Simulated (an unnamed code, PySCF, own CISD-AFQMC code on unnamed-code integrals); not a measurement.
Constitutional and geometric isomers with formula CHNS. All species are isolated molecules in the gas phase. Strings in code marks are SMILES.

Quantity: electronic energy of isomers of CHNS relative to `N=C=S`, in kcal/mol. AFQMC values (own CISD-AFQMC code on the unnamed code integrals) carry a statistical error of up to ±0.35 kcal/mol (one standard error) and the bias of the phaseless constraint.

Level 1: composite: frozen-core CCSD(T) with HF/cc-pV5Z and the correlation energy extrapolated as X^-3 from cc-pVQZ and cc-pV5Z, plus phaseless AFQMC minus CCSD(T) in cc-pVDZ // B3LYP-D3(BJ)/def2-TZVP (unnamed code)
Level 2: PBE-D3(BJ)/def2-TZVP // B3LYP-D3(BJ)/def2-TZVP (PySCF)
Level 3: PBE/6-31G* // B3LYP-D3(BJ)/def2-TZVP (PySCF)
Level 4: SVWN5/6-31G* // B3LYP-D3(BJ)/def2-TZVP (PySCF)

```csv
species,level 2,level 3,level 4
`N#CS`,15.3,17.1,21.1
```

### Question
What does level 1 give for each?

### Answer

- `N#CS`: 8.03
